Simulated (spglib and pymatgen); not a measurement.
AlGa(CuS$_{2}$)$_{2}$ in I-4

Space group I-4 (No. 82); a = b = 5.3609 Å, c = 10.5408 Å, α = β = γ = 90.00°

```csv
atom,site,symmetry,x,y,z
Al,2b,-4..,0.0000,0.0000,0.5000
Ga,2c,-4..,0.0000,0.5000,0.2500
Cu,2d,-4..,0.5000,0.0000,0.2500
Cu,2a,-4..,0.0000,0.0000,0.0000
S,8g,1,0.2469,0.2473,0.3764
```

### Question
What layers does a cut along (110) meet, and what is the surface unit cell?

### Answer
Surface mesh 6.492 Å × 6.492 Å, angle 108.5°, area 39.96 Å². The stacking repeats (up to a lateral shift) every 3.791 Å. Layers (atoms within 0.1 Å grouped), per mesh:

```
layer  height (Å)     atoms  gap to next (Å)
-----  ----------  --------  ---------------
1            0.02  S2 Cu Ga             1.90
2            1.92  S2 Al Cu             1.90
```

Coordinates from mp-1228907 of the Materials Project (computed, not measured). By spglib and pymatgen, symprec 0.01 Å.
